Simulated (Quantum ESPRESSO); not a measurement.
Density of states of a (001) slab of Be (cut from a parent of space group no. 194; 6 atoms in the cell).

```
CELL_PARAMETERS angstrom
      2.30170     0.00000     0.00000
     -1.15085     1.99333     0.00000
      0.00000     0.00000    20.93520
ATOMIC_POSITIONS crystal
  Be 0.33333 0.66667 0.37196
  Be 0.66667 0.33333 0.28660
  Be 0.33333 0.66667 0.54268
  Be 0.66667 0.33333 0.45732
  Be 0.33333 0.66667 0.71340
  Be 0.66667 0.33333 0.62804
```

Method of the run: PBE, GBRV 1.5 ultrasoft (PBE) pseudopotentials (plane waves; Quantum ESPRESSO).

SCF settings: ecutwfc = 40 Ry; ecutrho = 200 Ry; occupations = smearing; smearing = cold; degauss = 0.0147 Ry; potentials = {Be: be_pbe_v1.4.uspp.F.UPF}; K_POINTS = automatic 22 22 1 0 0 0; conv_thr = 1e-08 Ry; mixing_beta = 0.4. Keys of the DOS step: nscf.calculation = nscf; nscf.verbosity = high; nscf.occupations = tetrahedra_opt; nscf.nbnd = 21; nscf.startingwfc = random; nscf.diago_thr_init = 1e-06; nscf.diagonalization = cg; nscf.K_POINTS = automatic 44 44 1 0 0 0; dos.x.fildos = dos.dat; dos.x.Emin = -15 eV; dos.x.Emax = 30 eV; dos.x.DeltaE = 0.1 eV.

The starting cell comes from a database of computed structures (which also holds hypothetical and non-ambient phases and stackings), without a prior relaxation at this level. The slab is cut from that crystal, and its faces are unrelaxed. Its lattice was rescaled in the plane by a random factor within 2.5 % of one.

Total DOS (both spins), as means of the tabulated values in each energy bin; the zero is the program's Fermi level or highest filled level, and the curve is cut to this window:

| E (eV) | states/eV/cell |
|---|---|
| -7.80 | 0.77 |
| -7.40 | 0.78 |
| -7.00 | 1.03 |
| -6.60 | 1.04 |
| -6.20 | 1.05 |
| -5.80 | 1.06 |
| -5.40 | 1.19 |
| -5.00 | 1.34 |
| -4.60 | 1.40 |
| -4.20 | 1.44 |
| -3.80 | 1.45 |
| -3.40 | 1.32 |
| -3.00 | 1.31 |
| -2.60 | 1.78 |
| -2.20 | 1.46 |
| -1.80 | 2.04 |
| -1.40 | 2.11 |
| -1.00 | 1.61 |
| -0.60 | 1.41 |
| -0.20 | 1.59 |
| 0.20 | 1.12 |
| 0.60 | 0.72 |
| 1.00 | 0.44 |
| 1.40 | 0.50 |
| 1.80 | 0.63 |
| 2.20 | 2.02 |
| 2.60 | 2.04 |

Around zero the curve holds about 1.3 states/eV/cell.
